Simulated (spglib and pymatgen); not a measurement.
## TbCo₄B: one structure

The cell below is in an arbitrary setting: basis, origin, orientation and order of atoms are not standard.

```cif
data_B2Co8Tb2
_chemical_formula_sum 'B2 Co8 Tb2'
_space_group_name_H-M_alt 'P 1'
_space_group_IT_number 1
_cell_length_a 8.46449
_cell_length_b 8.66273
_cell_length_c 8.46449
_cell_angle_alpha 59.222
_cell_angle_beta 145.633
_cell_angle_gamma 90.000
loop_
_space_group_symop_operation_xyz
  'x, y, z'
loop_
_atom_site_label
_atom_site_type_symbol
_atom_site_fract_x
_atom_site_fract_y
_atom_site_fract_z
_atom_site_occupancy
B1 B 0.65705 0.74442 0.14201 1
B2 B 0.65705 0.07776 0.14201 1
Co1 Co 0.94501 0.62313 0.21793 1
Co2 Co 0.94501 0.12313 0.21793 1
Co3 Co 0.44501 0.12313 0.71793 1
Co4 Co 0.86909 0.69905 0.56609 1
Co5 Co 0.36909 0.69905 0.06609 1
Co6 Co 0.15705 0.57776 0.14201 1
Co7 Co 0.15705 0.24442 0.14201 1
Co8 Co 0.36909 0.19905 0.06609 1
Tb1 Tb 0.65705 0.41109 0.14201 1
Tb2 Tb 0.15705 0.91109 0.14201 1
```

Question: What is the symmetry of this crystal? Give space group, standard cell and sites.

Answer: Hexagonal, point group 6/mmm, Pearson symbol hP12; the primitive cell holds 12 atoms. Sites, in one of the equivalent choices of origin:

Space group P6/mmm (No. 191); a = 5.001 Å, b = 5.001 Å, c = 6.829 Å, α = 90.00°, β = 90.00°, γ = 120.00°

| atom | site | symmetry | x | y | z |
|---|---|---|---|---|---|
| Tb | 1a | 6/mmm | 0.0000 | 0.0000 | 0.0000 |
| Tb | 1b | 6/mmm | 0.0000 | 0.0000 | 0.5000 |
| Co | 2c | -6m2 | 0.3333 | 0.6667 | 0.0000 |
| Co | 6i | 2mm | 0.5000 | 0.5000 | 0.2880 |
| B | 2d | -6m2 | 0.3333 | 0.6667 | 0.5000 |

Structure: Materials Project mp-1102265, relaxed with DFT. (spglib and pymatgen; tolerance 0.01 Å.)
